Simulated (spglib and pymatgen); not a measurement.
# Pr₂AlGe₆: a form to analyse

Space group C2/m (No. 12); a = 8.330 Å, b = 8.795 Å, c = 10.773 Å, α = γ = 90.00°, β = 101.59°

```tsv
atom	site	symmetry	x	y	z
Pr	8j	1	0.0862	0.2475	0.3363
Al	4i	m	0.2998	0.5000	0.1946
Ge	4i	m	0.1463	0.0000	0.5643
Ge	4i	m	0.3616	0.0000	0.4188
Ge	8j	1	0.2799	0.2120	0.1133
Ge	4i	m	0.0701	0.0000	0.1128
Ge	4i	m	0.4885	0.0000	0.1133
```

Task: Compute the powder pattern for Cu Kα radiation (λ = 1.54184 Å).

Result: Simulated powder pattern, Cu Kα, λ = 1.54184 Å (kinematic, ideal powder, no thermal factors, no anomalous dispersion; the 30 strongest lines at most, above 1 %, up to 2θ = 90°):

```tsv
2θ (°)	d (Å)	I/Imax (%)	hkl
8.38	10.553	6.6	(001)
24.76	3.596	13	(-2 0 2)
24.93	3.572	12	(201)
26.38	3.378	26	(022)
32.15	2.784	100	(-2 2 2)
32.29	2.773	96	(221)
32.60	2.747	42	(023)
33.98	2.638	37	(004)
36.45	2.465	25	(-2 2 3)
36.66	2.452	40	(222)+(-2 0 4)
36.94	2.433	11	(203)
41.05	2.199	47	(040)
43.46	2.082	38	(-4 0 1)
44.17	2.050	13	(-2 0 5)
44.48	2.037	13	(204)
49.09	1.856	7.1	(-3 3 3)
54.31	1.689	15	(044)
55.19	1.664	7.3	(-4 2 4)
55.54	1.655	7.2	(422)
56.34	1.633	12	(026)
56.51	1.628	6.6	(403)
61.31	1.512	22	(-4 4 1)
61.87	1.500	12	(-2 4 5)
62.12	1.494	13	(244)
69.21	1.357	8.4	(-2 6 2)
69.29	1.356	8.2	(261)
71.78	1.315	6.9	(-4 4 5)+(-2 6 3)
72.56	1.303	7.2	(-6 2 3)
72.79	1.299	6.6	(620)
82.21	1.173	7.5	(009)+(426)
```

Coordinates from mp-1190006 of the Materials Project (computed, not measured). Analysis: spglib and pymatgen, 0.01 Å.
